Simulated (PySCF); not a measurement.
Gas-phase reaction: 3 GeH2 + 2 C3H6 (cyclic) + 6 CH3 ⇌ 3 Ge(CH3)4

Computed with PySCF and rigid-rotor harmonic-oscillator thermochemistry at 1 bar. † marks an energy on the PBE0/def2-TZVP geometry and frequencies. MP2 freezes the core. Open shells (unrestricted): CH3 (multiplicity 2); the rest are closed-shell singlets. Ge: all electrons, no relativistic terms. GeH2: computed as isolated molecules; such fragments, hydroxides, amides, oligomers or adducts are transient or little studied in the gas. MP2 isn't extrapolated to the basis-set limit.

M06-2X/def2-TZVP† gives ΔH°(298 K) = -2090 kJ.

**Question.** What do PBE/def2-TZVP†, MP2/def2-TZVPP†, BLYP/def2-TZVP† give?

**Answer.** PBE/def2-TZVP†: -2006 kJ; MP2/def2-TZVPP†: -2234 kJ; BLYP/def2-TZVP†: -1803 kJ. For scale, ΔH°(298 K) is -2090 kJ at this level, -2068 kJ at ωB97M-V/def2-TZVP†, and runs from -2395 to -1493 kJ over the 18 levels computed.
